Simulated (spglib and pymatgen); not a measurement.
# Ti6Ga16Co7 structure problem

```cif
data_Co28Ga64Ti24
_chemical_formula_sum 'Ti24 Ga64 Co28'
_space_group_name_H-M_alt 'Fm-3m'
_space_group_IT_number 225
_space_group_name_Hall '-F 4 2 3'
_cell_length_a 11.81511
_cell_length_b 11.81511
_cell_length_c 11.81511
_cell_angle_alpha 90.000
_cell_angle_beta 90.000
_cell_angle_gamma 90.000
loop_
_atom_site_label
_atom_site_type_symbol
_atom_site_symmetry_multiplicity
_atom_site_Wyckoff_symbol
_atom_site_fract_x
_atom_site_fract_y
_atom_site_fract_z
_atom_site_occupancy
Ti1 Ti 24 e 0.00000 0.00000 0.30654 1
Ga1 Ga 32 f 0.12122 0.12122 0.12122 1
Ga2 Ga 32 f 0.34577 0.34577 0.34577 1
Co1 Co 4 a 0.00000 0.00000 0.00000 1
Co2 Co 24 d 0.00000 0.25000 0.25000 1
```

Question: List the strongest reflections for neutron radiation (λ = 1.5401 Å).

Answer: Simulated powder pattern, neutron, λ = 1.5401 Å (kinematic, ideal powder, no thermal factors, coherent scattering alone; the 30 strongest lines at most, above 1 %, up to 2θ = 90°):

| 2θ (°) | d (Å) | I/Imax (%) | hkl |
|---|---|---|---|
| 12.96 | 6.821 | 31 | (111) |
| 14.98 | 5.908 | 33 | (200) |
| 26.10 | 3.411 | 16 | (222) |
| 30.22 | 2.954 | 97 | (400) |
| 33.01 | 2.711 | 14 | (331) |
| 39.59 | 2.274 | 7.6 | (333)+(511) |
| 43.27 | 2.089 | 100 | (440) |
| 45.36 | 1.997 | 38 | (531) |
| 46.04 | 1.969 | 3.9 | (600)+(442) |
| 48.69 | 1.868 | 12 | (620) |
| 50.60 | 1.802 | 14 | (533) |
| 51.23 | 1.781 | 15 | (622) |
| 53.69 | 1.705 | 21 | (444) |
| 55.48 | 1.654 | 26 | (551)+(711) |
| 56.07 | 1.638 | 26 | (640) |
| 58.38 | 1.579 | 3.8 | (642) |
| 62.85 | 1.477 | 15 | (800) |
| 64.48 | 1.443 | 25 | (733) |
| 67.15 | 1.392 | 7.3 | (660)+(822) |
| 68.73 | 1.364 | 5.0 | (751)+(555) |
| 71.32 | 1.321 | 19 | (840) |
| 72.85 | 1.297 | 30 | (911)+(753) |
| 75.38 | 1.259 | 19 | (664) |
| 76.89 | 1.239 | 42 | (931) |
| 79.37 | 1.206 | 56 | (844) |
| 80.85 | 1.187 | 33 | (933)+(755) |
| 81.35 | 1.182 | 9.3 | (10 0 0)+(860) |
| 84.78 | 1.142 | 5.5 | (773)+(951) |
| 85.27 | 1.137 | 7.5 | (666)+(10 2 2) |
| 88.68 | 1.102 | 7.5 | (953) |

Structure: Materials Project mp-1194136, relaxed with DFT. By spglib and pymatgen, symprec 0.01 Å.
